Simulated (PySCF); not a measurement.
Gas-phase reaction: 4 Al(CH3)2Cl → Al2H6 + 2 AlHCl2 + 2 C4H8 (trans-2-butene)

Computed with PySCF and rigid-rotor harmonic-oscillator thermochemistry at 1 bar. † marks an energy on the PBE0/def2-TZVP geometry and frequencies; other levels use their own. All species are closed-shell singlets. B3LYP is the form with VWN-RPA correlation. Al(CH3)2Cl, Al2H6, AlHCl2: computed as isolated molecules; such fragments, hydroxides, amides, oligomers or adducts are transient or little studied in the gas.

B3LYP/def2-TZVP† gives ΔH°(298 K) = 363 kJ.

### Question
What do LDA/def2-TZVP†, BLYP/def2-TZVP†, PBE/def2-SVP give?

### Answer
LDA/def2-TZVP†: 397 kJ; BLYP/def2-TZVP†: 350 kJ; PBE/def2-SVP: 352 kJ. For scale, ΔH°(298 K) is 363 kJ at this level, 398 kJ at ωB97M-V/def2-TZVP†, and runs from 292 to 431 kJ over the 18 levels computed.
